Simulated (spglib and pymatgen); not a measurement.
# FeBr$_{3}$ in R-3

Space group R-3, hexagonal axes (No. 148); a = 6.482 Å, b = 6.482 Å, c = 18.952 Å, α = 90.00°, β = 90.00°, γ = 120.00°

```csv
atom,site,symmetry,x,y,z
Fe,6c,3.,0.0000,0.0000,0.3337
Br,18f,1,0.0236,0.3327,0.2562
```

Task: Describe the stacking of atomic layers parallel to (001) and the surface mesh of an ideal cut.

Result: Surface mesh 6.482 Å × 6.482 Å, angle 120.0°, area 36.38 Å². The stacking repeats (up to a lateral shift) every 6.317 Å. Layers (atoms within 0.1 Å grouped), per mesh:

```
layer  height (Å)  atoms  gap to next (Å)
-----  ----------  -----  ---------------
1            0.00    Br3             1.46
2            1.46    Fe2             1.46
3            2.92    Br3             3.39
```

The structure is the DFT-relaxed one (GGA, GGA+U or r2SCAN) of Materials Project entry mp-23232. (spglib and pymatgen; tolerance 0.01 Å.)
